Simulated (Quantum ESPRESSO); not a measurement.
## Magnetic state of MnCo3Si4 (B20 Mn1Co3Si4) from several starts

Wanted: the moments of MnCo3Si4 (B20 Mn1Co3Si4) and the energy of each order that was tried.

Main program and level: Quantum ESPRESSO 7.5; PBE; plane waves with GBRV 1.5 PBE potentials, no spin-orbit coupling.

### Step 1. Starting point

It takes space group R3 (No. 146, trigonal). Conventional cell: a = 6.326 Å, b = 6.326 Å, c = 7.747 Å, α = 90.00°, β = 90.00°, γ = 120.00°. Nearest to Co lie 7 Si at 2.30 to 2.47 Å. Mn has 7 Si at 2.30 to 2.47 Å nearest. Nearest to Si lie 5 Co at 2.30 to 2.47 Å and 2 Mn at 2.36 to 2.47 Å. Nearest to Si lie 1 Mn at 2.30 Å and 6 Co at 2.36 to 2.47 Å. B20 cell with ordered substitution, parameters interpolated between the measured ends, not relaxed. Farther neighbours are not listed.

The cell was typed by rule, not taken from a database of measured structures.

### Step 2. Start 1: ferro ++++

The signs are those of the starting moments on the seeded atoms, the atoms that are given a moment.

pw.in reads:

```
&CONTROL
  calculation = 'scf'
  prefix = 'pwscf'
  outdir = './tmp'
  pseudo_dir = './pseudo'
  disk_io = 'nowf'
/
&SYSTEM
  ibrav = 0
  celldm(1) = 8
  nat = 8
  ntyp = 3
  ecutwfc = 40
  ecutrho = 280
  nbnd = 56
  occupations = 'smearing'
  smearing = 'fd'
  degauss = 0.00367493
  nspin = 2
  starting_magnetization(1) = 0.0588
  starting_magnetization(2) = 0.1333
  starting_magnetization(3) = 0
/
&ELECTRONS
  conv_thr = 1.6d-08
  electron_maxstep = 150
  mixing_beta = 0.3
/
ATOMIC_SPECIES
Co     58.9332 co_pbe_v1.2.uspp.F.UPF
Mn     54.9380 mn_pbe_v1.5.uspp.F.UPF
Si     28.0850 si_pbe_v1.uspp.F.UPF
CELL_PARAMETERS alat
   1.0565931194314    0.0000000000000    0.0000000000000
   0.0000000000000    1.0565931194314    0.0000000000000
   0.0000000000000    0.0000000000000    1.0565931194314
ATOMIC_POSITIONS crystal
Co      0.1415000000    0.1415000000    0.1415000000
Co      0.3585000000    0.8585000000    0.6415000000
Co      0.8585000000    0.6415000000    0.3585000000
Mn      0.6415000000    0.3585000000    0.8585000000
Si      0.8442500000    0.8442500000    0.8442500000
Si      0.6557500000    0.1557500000    0.3442500000
Si      0.1557500000    0.3442500000    0.6557500000
Si      0.3442500000    0.6557500000    0.1557500000
K_POINTS automatic
10 10 10 0 0 0
```

On the command line:

```bash
OMP_NUM_THREADS=1 mpirun -n 4 pw.x -nk 4 -in pw.in > pw.out
```

Log:

```text
Program PWSCF v.7.5 starts

     Message from routine setup:
     using ibrav=0 with symmetry is DISCOURAGED, use correct ibrav instead

     K-points division:     npool     =       4
     Subspace diagonalization in iterative solution of the eigenvalue problem:

     G-vector sticks info
     --------------------
     sticks:   dense  smooth     PW     G-vecs:    dense   smooth      PW
     Sum        1597     901    277                47833    20479    3407

     Using Slab Decomposition

     bravais-lattice index     =            0
     lattice parameter (alat)  =       8.0000  a.u.
     unit-cell volume          =     603.9393 (a.u.)^3
     number of atoms/cell      =            8
     number of atomic types    =            3
     number of electrons       =        82.00
     number of Kohn-Sham states=           56
     kinetic-energy cutoff     =      40.0000  Ry
     charge density cutoff     =     280.0000  Ry
     scf convergence threshold =      1.6E-08
     mixing beta               =       0.3000
     number of iterations used =            8  plain     mixing
     Exchange-correlation= SLA  PW   PBE  PBE
                           (   1   4   3   4   0   0   0)

     celldm(1)=   8.000000  celldm(2)=   0.000000  celldm(3)=   0.000000
     celldm(4)=   0.000000  celldm(5)=   0.000000  celldm(6)=   0.000000

     crystal axes: (cart. coord. in units of alat)
               a(1) = (   1.056593   0.000000   0.000000 )
               a(2) = (   0.000000   1.056593   0.000000 )
               a(3) = (   0.000000   0.000000   1.056593 )

     reciprocal axes: (cart. coord. in units 2 pi/alat)
               b(1) = (  0.946438  0.000000  0.000000 )
               b(2) = (  0.000000  0.946438  0.000000 )
               b(3) = (  0.000000  0.000000  0.946438 )

     PseudoPot. # 1 for Co read from file:
     co_pbe_v1.2.uspp.F.UPF
     Pseudo is Ultrasoft + core correction, Zval = 17.0
     Generated by new atomic code, or converted to UPF format
     Using radial grid of  863 points,  6 beta functions with:
                l(1) =   0
                l(2) =   0
                l(3) =   1
                l(4) =   1
                l(5) =   2
                l(6) =   2
     Q(r) pseudized with  8 coefficients,  rinner =    1.200   1.200   1.200
                                                       1.200   1.200

     PseudoPot. # 2 for Mn read from file:
     mn_pbe_v1.5.uspp.F.UPF
     Pseudo is Ultrasoft + core correction, Zval = 15.0
     Generated by new atomic code, or converted to UPF format
     Using radial grid of  859 points,  6 beta functions with:
                l(1) =   0
                l(2) =   0
                l(3) =   1
                l(4) =   1
                l(5) =   2
                l(6) =   2
     Q(r) pseudized with  8 coefficients,  rinner =    0.950   0.950   0.950
                                                       0.950   0.950

     PseudoPot. # 3 for Si read from file:
     si_pbe_v1.uspp.F.UPF
     Pseudo is Ultrasoft + core correction, Zval =  4.0
     Generated by new atomic code, or converted to UPF format
     Using radial grid of  899 points,  6 beta functions with:
                l(1) =   0
                l(2) =   0
                l(3) =   1
                l(4) =   1
                l(5) =   2
                l(6) =   2
     Q(r) pseudized with  8 coefficients,  rinner =    0.900   0.900   0.900
                                                       0.900   0.900

     atomic species   valence    mass     pseudopotential
     Co               17.00    58.93320     Co( 1.00)
     Mn               15.00    54.93800     Mn( 1.00)
     Si                4.00    28.08500     Si( 1.00)

     Starting magnetic structure
     atomic species   magnetization
     Co              0.059
     Mn              0.133
     Si              0.000

      3 Sym. Ops. (no inversion) found ( 2 have fractional translation)

   Cartesian axes

     site n.     atom                  positions (alat units)
         1        Co     tau(   1) = (   0.1495079   0.1495079   0.1495079  )
         2        Co     tau(   2) = (   0.3787886   0.9070852   0.6778045  )
         3        Co     tau(   3) = (   0.9070852   0.6778045   0.3787886  )
         4        Mn     tau(   4) = (   0.6778045   0.3787886   0.9070852  )
         5        Si     tau(   5) = (   0.8920287   0.8920287   0.8920287  )
         6        Si     tau(   6) = (   0.6928609   0.1645644   0.3637322  )
         7        Si     tau(   7) = (   0.1645644   0.3637322   0.6928609  )
         8        Si     tau(   8) = (   0.3637322   0.6928609   0.1645644  )

     number of k points=   172  Fermi-Dirac smearing, width (Ry)=  0.0037

     Number of k-points >= 100: set verbosity='high' to print them.

     Dense  grid:    47833 G-vectors     FFT dimensions: (  48,  48,  48)

     Smooth grid:    20479 G-vectors     FFT dimensions: (  36,  36,  36)

     Check: negative core charge=   -0.000030
     Generating pointlists ...
     new r_m :   0.2244 (alat units)  1.7952 (a.u.) for type    1
     new r_m :   0.2244 (alat units)  1.7952 (a.u.) for type    2
     new r_m :   0.2244 (alat units)  1.7952 (a.u.) for type    3

     Initial potential from superposition of free atoms

     starting charge      78.4972, renormalised to      82.0000
     Starting wfcs are   68 randomized atomic wfcs

     Self-consistent Calculation

     iteration #  1     ecut=    40.00 Ry     beta= 0.30
     Davidson diagonalization with overlap
     ethr =  1.00E-02,  avg # of iterations =  3.7

     total energy              =   -1128.77467152 Ry
     estimated scf accuracy    <      46.76716071 Ry

     total magnetization       =     1.82 Bohr mag/cell
     absolute magnetization    =     1.92 Bohr mag/cell

     iteration #  2     ecut=    40.00 Ry     beta= 0.30
     Davidson diagonalization with overlap
     ethr =  1.00E-02,  avg # of iterations =  3.0

     total energy              =   -1141.95590944 Ry
     estimated scf accuracy    <      48.04279887 Ry

     total magnetization       =     1.75 Bohr mag/cell
     absolute magnetization    =     1.84 Bohr mag/cell

     iteration #  3     ecut=    40.00 Ry     beta= 0.30
     Davidson diagonalization with overlap
     ethr =  1.00E-02,  avg # of iterations =  2.0

     total energy              =   -1144.56843407 Ry
     estimated scf accuracy    <      14.27859502 Ry

     total magnetization       =     1.33 Bohr mag/cell
     absolute magnetization    =     1.58 Bohr mag/cell

     [... further iterations left out ...]

     iteration # 17     ecut=    40.00 Ry     beta= 0.30
     Davidson diagonalization with overlap
     ethr =  7.33E-09,  avg # of iterations =  2.1

     total energy              =   -1145.36532687 Ry
     estimated scf accuracy    <       0.00000182 Ry

     total magnetization       =     1.86 Bohr mag/cell
     absolute magnetization    =     2.24 Bohr mag/cell

     iteration # 18     ecut=    40.00 Ry     beta= 0.30
     Davidson diagonalization with overlap
     ethr =  2.22E-09,  avg # of iterations =  2.1

     total energy              =   -1145.36532795 Ry
     estimated scf accuracy    <       0.00000070 Ry

     total magnetization       =     1.86 Bohr mag/cell
     absolute magnetization    =     2.24 Bohr mag/cell

     iteration # 19     ecut=    40.00 Ry     beta= 0.30
     Davidson diagonalization with overlap
     ethr =  8.51E-10,  avg # of iterations =  1.9

     total energy              =   -1145.36532810 Ry
     estimated scf accuracy    <       0.00000002 Ry

     total magnetization       =     1.86 Bohr mag/cell
     absolute magnetization    =     2.24 Bohr mag/cell

     iteration # 20     ecut=    40.00 Ry     beta= 0.30
     Davidson diagonalization with overlap
     ethr =  2.76E-11,  avg # of iterations =  4.0

     Magnetic moment per site  (integrated on atomic sphere of radius R)
     atom   1 (R=0.224)  charge= 15.3096  magn=  0.3862
     atom   2 (R=0.224)  charge= 15.3096  magn=  0.3862
     atom   3 (R=0.224)  charge= 15.3096  magn=  0.3862
     atom   4 (R=0.224)  charge= 13.0600  magn=  0.8025
     atom   5 (R=0.224)  charge=  1.7482  magn= -0.0187
     atom   6 (R=0.224)  charge=  1.7482  magn= -0.0187
     atom   7 (R=0.224)  charge=  1.7482  magn= -0.0187
     atom   8 (R=0.224)  charge=  1.7396  magn= -0.0198

     End of self-consistent calculation

     Number of k-points >= 100: set verbosity='high' to print the bands.

     the Fermi energy is    16.1757 ev

!    total energy              =   -1145.36532812 Ry
     estimated scf accuracy    <       0.00000001 Ry
     smearing contrib. (-TS)   =      -0.00286344 Ry
     internal energy E=F+TS    =   -1145.36246468 Ry

     The total energy is F=E-TS. E is the sum of the following terms:
     one-electron contribution =    -728.71665298 Ry
     hartree contribution      =     413.54047866 Ry
     xc contribution           =    -142.67253183 Ry
     ewald contribution        =    -687.51375852 Ry

     total magnetization       =     1.86 Bohr mag/cell
     absolute magnetization    =     2.24 Bohr mag/cell

     convergence has been achieved in  20 iterations

=------------------------------------------------------------------------------=
   JOB DONE.
=------------------------------------------------------------------------------=
```

Elapsed: 7.8 min, on 4 MPI ranks of Arm Neoverse V1, shared host; peak memory 1.2 GiB; 31 min of CPU time.

Spin moment in the atom's sphere by atom:

```
atom  spin moment in the atom's sphere (μB)
 Co1                                  0.386
 Co2                                  0.386
 Co3                                  0.386
 Mn4                                  0.802
 Si5                                 -0.019
 Si6                                 -0.019
 Si7                                 -0.019
 Si8                                 -0.020
```

This step gave:

```
smearing term TS       : 0.03896 eV
magnetization          : 1.858 μB
absolute magnetization : 2.239 μB
final state            : ferromagnetic
```

(Part 1 of 2 ends here.)

[Logs and program files are shortened in this print: banners, set-up blocks, solver, clock and traceback lines can be left out without a mark of their own.]

[Logs are printed without paths, hosts, clocks, repeated set-up lines and the standing remarks that a program may print on its own settings, such as how far it seeks lower states.]

[Hosts, paths, dates, database ids (printed as entryN), source tags and the programs' standing remarks are cut or masked in the printed files.]

[Where a cell is said to come from a database of computed structures, the database is the Materials Project.]
